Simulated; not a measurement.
# Direct or indirect: NaScTe2 (R-3m)

```
Te Sc Na
1.0
     2.11085    1.21870    7.51147
    -2.11085    1.21870    7.51147
     0.00000   -2.43740    7.51147
Te Sc Na
2 1 1
Direct
  0.75990 0.75990 0.75990
  0.24010 0.24010 0.24010
  0.50000 0.50000 0.50000
  0.00000 0.00000 0.00000
```

Method: PBE, independent particles, without spin-orbit coupling, line width 0.1 eV (Gaussian). The band structure gives a fundamental gap of 0.66 eV. The spectrum of vertical transitions near the edge:

| E (eV) | Im ε, E ∥ xy | Im ε, E ∥ z |
| --- | --- | --- |
| 0.18 | 0.00 | 0.00 |
| 0.30 | 0.00 | 0.00 |
| 0.42 | 0.00 | 0.00 |
| 0.54 | 0.00 | 0.00 |
| 0.66 | 0.00 | 0.00 |
| 0.78 | 0.00 | 0.00 |
| 0.90 | 0.00 | 0.00 |
| 1.02 | 0.01 | 0.00 |
| 1.14 | 0.40 | 0.00 |
| 1.26 | 3.21 | 0.03 |
| 1.38 | 6.86 | 0.05 |
| 1.50 | 8.41 | 0.09 |
| 1.62 | 9.35 | 0.47 |
| 1.74 | 10.14 | 1.88 |
| 1.86 | 11.16 | 3.76 |
| 1.98 | 13.44 | 5.09 |
| 2.10 | 16.34 | 5.70 |
| 2.22 | 12.98 | 5.74 |
| 2.34 | 8.16 | 5.52 |
| 2.46 | 6.16 | 5.37 |

(1) Is the gap direct or indirect, and about where do vertical transitions set in?

Results:

(1) Indirect, by the band path, whose least direct gap is 1.21 eV. The curves fit this: they stay near zero above 0.66 eV and rise only from about 1.2 eV, though a forbidden direct transition would look alike. Lines are broadened by 0.1 eV, which spreads the edge, and phonons, which would give weak absorption from the fundamental gap up, are left out.

Wall times of the underlying runs (PBE, NaScTe2, 4 atoms, k-mesh 6×6×6, cutoff 420 eV), all on 4 threads of Arm Neoverse V1, shared host:

| run | dense mesh | wall time |
| --- | --- | --- |
| SCF and bands | – | 3.9 s |
| SCF and optical response | 8×8×8 | 2.2 min |

[Logs are printed without paths, hosts, clocks, repeated set-up lines and the standing remarks that a program may print on its own settings, such as how far it seeks lower states.]
